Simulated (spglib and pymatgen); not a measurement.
# MnPb2WO6 in Pna2₁

Space group Pna2₁ (No. 33); a = 11.8483 Å, b = 5.9071 Å, c = 8.1756 Å, α = β = γ = 90.00°

```tsv
atom	site	symmetry	x	y	z
Mn	4a	1	0.1177	0.2591	0.1204
Pb	4a	1	0.1483	0.7926	0.3769
Pb	4a	1	0.3550	0.2965	0.3654
W	4a	1	0.1183	0.2511	0.6181
O	4a	1	0.2695	0.4661	0.1240
O	4a	1	0.2463	0.9453	0.1125
O	4a	1	0.0174	0.4916	0.6127
O	4a	1	0.1389	0.2307	0.8566
O	4a	1	0.1391	0.2107	0.3814
O	4a	1	0.0031	0.0218	0.6225
```

Q: Do the factor-group analysis of the Γ-point phonons.

A: Point group mm2, 40 atoms in the primitive cell, 120 modes. Γ = 30A1 + 30A2 + 30B1 + 30B2. Acoustic: A1 + B1 + B2. IR active: 29A1 + 29B1 + 29B2. Raman active: 29A1 + 30A2 + 29B1 + 29B2. Silent: none. (Labels as in phonopy's character tables, standard setting.)

Structure: Materials Project mp-1195092, relaxed with DFT. Analysis: spglib and pymatgen, 0.01 Å.
